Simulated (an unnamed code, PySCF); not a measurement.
BeF, charge +1, singlet, geometry from GFN2-xTB (such geometries of metal compounds can be far from the true shape). Base run: B3LYP5/aug-cc-pVDZ (PySCF).

Geometry (Å):
```xyz
2

Be     0.0000     0.0000    -0.9094
F      0.0000     0.0000     0.4042
```
Charge +1, spin multiplicity 1.
All else is at PySCF's defaults.

The same geometry, method and basis name were run in the unnamed code and PySCF, at each program's defaults and at the settings that a row names. The base is PySCF at its defaults. Differences at the defaults can come from grids, fitting, cores and function types together.

```tsv
code and settings	ΔE vs base (µEh)	basis functions	E (Eh)	SCF cycles
PySCF, defaults (exact integrals, its default grid, spherical functions)	0.0	46	-114.23904	8
unnamed code, defaults (factorised integrals, its default grid, spherical functions)	78.8	46	-114.23896	-
PySCF, density fitting with def2-universal-jkfit	-15.1	46	-114.23905	8
PySCF, fine grid	5.7	46	-114.23903	8
unnamed code, high accuracy	76.0	46	-114.23896	-
```
